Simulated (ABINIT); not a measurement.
ABINIT 10.0.3, DFT, PBE, plane waves, JTH v2.0 PBE PAW: MgAgF3 (from the phase in space group 167, mp-998418) (F6Mg2Ag2), 10 atoms. Basis and mesh were picked for this test and aren't claimed converged.

```json
{
  "cell": "5.53, 5.53, 5.53 Å; 59.9, 59.9, 59.9°",
  "task": "scf",
  "ecut": "17.5 Ha",
  "nband": "48",
  "k mesh (ngkpt)": "4×4×4",
  "shiftk": "0×0×0",
  "nstep": "100",
  "tolvrs": "1e-09",
  "occopt": "7",
  "tsmear": "0.002 Ha",
  "diemac": "12",
  "prtwf": "0",
  "prtden": "0",
  "paral_kgb": "1",
  "ranks over k-points and spins (np_spkpt)": "2",
  "ranks over bands (npband)": "1",
  "ranks over FFT planes (npfft)": "1",
  "bands a rank in one block (bandpp)": "48",
  "wfoptalg": "114",
  "nline": "4 (default)",
  "iscf": "17 (default)",
  "npulayit": "7 (default)",
  "diemix": "0.7 (default)",
  "dielng": "1.07748 (default)",
  "kptopt": "1 (default)",
  "k-points after symmetry": "13",
  "bands": "48",
  "symmetry_operations": "12"
}
```

```xyz
10
Lattice="2.7575 1.5921 4.5164 -2.7575 1.5921 4.5164 0.0000 -3.1841 4.5164" Properties=species:S:1:pos:R:3 pbc="T T T"
F      1.5486    -0.5019     7.9037
F     -1.5486     0.5019     5.6455
F     -0.3396     1.5921     7.9037
F      0.3396    -1.5921     5.6455
F     -1.2090    -1.0902     7.9037
F      1.2090     1.0902     5.6455
Mg     0.0000     0.0000     0.0000
Mg     0.0000     0.0000     6.7746
Ag     0.0000     0.0000     3.3873
Ag     0.0000     0.0000    10.1620
```

The reference run has pawecutdg = 52.5 Ha; it is not itself proven converged. Single runs; times are not shown.

Measured:

```
setting               energy against the reference  difference in forces (largest component)  difference in pressure
--------------------  ----------------------------  ----------------------------------------  ----------------------
pawecutdg = 35 Ha                   −0.13 meV/atom                                 5.9 meV/Å              0.0033 GPa
pawecutdg = 26.25 Ha               +0.079 meV/atom                                 7.1 meV/Å               0.080 GPa
```

**Question.** Estimate the difference from the reference for pawecutdg = 17.5 Ha.

**Answer.** energy against the reference: −0.69 meV/atom; difference in forces (largest component): 12 meV/Å; difference in pressure: 0.024 GPa. Total energies are compared here; differences between like cells depend less on the fine grid.
